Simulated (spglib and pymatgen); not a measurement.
```cif
data_H4Mn4O40P12Rb4
_chemical_formula_sum 'Rb4 Mn4 H4 P12 O40'
_space_group_name_H-M_alt 'C2'
_space_group_IT_number 5
_space_group_name_Hall 'C 2y'
_cell_length_a 12.19638
_cell_length_b 8.55928
_cell_length_c 8.81473
_cell_angle_alpha 90.000
_cell_angle_beta 106.898
_cell_angle_gamma 90.000
loop_
_atom_site_label
_atom_site_type_symbol
_atom_site_symmetry_multiplicity
_atom_site_Wyckoff_symbol
_atom_site_fract_x
_atom_site_fract_y
_atom_site_fract_z
_atom_site_occupancy
Rb1 Rb 4 c 0.26560 0.36340 0.24350 1
Mn1 Mn 2 b 0.50000 0.69870 0.50000 1
Mn2 Mn 2 a 0.00000 0.70870 0.00000 1
H1 H 2 b 0.50000 0.11920 0.50000 1
H2 H 2 a 0.00000 0.12830 0.00000 1
P1 P 4 c 0.26670 0.80090 0.20790 1
P2 P 4 c 0.07500 0.99190 0.23520 1
P3 P 4 c 0.02830 0.48570 0.72980 1
O1 O 4 c 0.07600 0.12620 0.12310 1
O2 O 4 c 0.05330 0.03640 0.38900 1
O3 O 4 c 0.49450 0.36140 0.15580 1
O4 O 4 c 0.20220 0.92060 0.29180 1
O5 O 4 c 0.18770 0.73730 0.05920 1
O6 O 4 c 0.16870 0.18960 0.66890 1
O7 O 4 c 0.14470 0.41240 0.84300 1
O8 O 4 c 0.04270 0.35630 0.37100 1
O9 O 4 c 0.03430 0.54630 0.15760 1
O10 O 4 c 0.43620 0.11140 0.36780 1
```

Task: Which lines does a powder of this crystal give with Cu Kα radiation (λ = 1.54184 Å)?

Result: Simulated powder pattern, Cu Kα, λ = 1.54184 Å (kinematic, ideal powder, no thermal factors, no anomalous dispersion; the 30 strongest lines at most, above 1 %, up to 2θ = 90°):

```
2θ (°)  d (Å)  I/Imax (%)             hkl
------  -----  ----------  --------------
15.13   5.858          50        (-1 1 1)
15.18   5.835          12           (200)
17.95   4.941          60           (111)
20.76   4.280          21           (020)
21.07   4.217          76           (002)
22.13   4.017          56        (-2 0 2)
24.55   3.626          69        (-3 1 1)
25.82   3.451         100           (220)
29.52   3.026          16           (202)
29.74   3.004          97           (022)
29.84   2.995          30           (311)
30.52   2.929          46        (-2 2 2)
30.64   2.917          51           (400)
32.25   2.776          16        (-1 1 3)
33.33   2.689          34        (-1 3 1)
35.11   2.556          29        (-3 1 3)
36.36   2.471          42           (222)
37.30   2.411          16           (420)
38.30   2.350          34  (-4 2 2)+(023)
44.46   2.038          22           (511)
45.13   2.009          11           (240)
46.51   1.953          24        (-3 3 3)
47.64   1.909          17           (133)
47.74   1.905          13           (422)
49.14   1.854          17        (-5 3 1)
53.64   1.709          13        (-3 1 5)
55.81   1.647          11     (151)+(333)
60.38   1.533          13        (-2 4 4)
62.44   1.487          12        (-1 3 5)
67.54   1.387          12           (244)
```

The structure is the DFT-relaxed one (GGA, GGA+U or r2SCAN) of Materials Project entry mp-866712. Analysis: spglib and pymatgen, 0.01 Å.
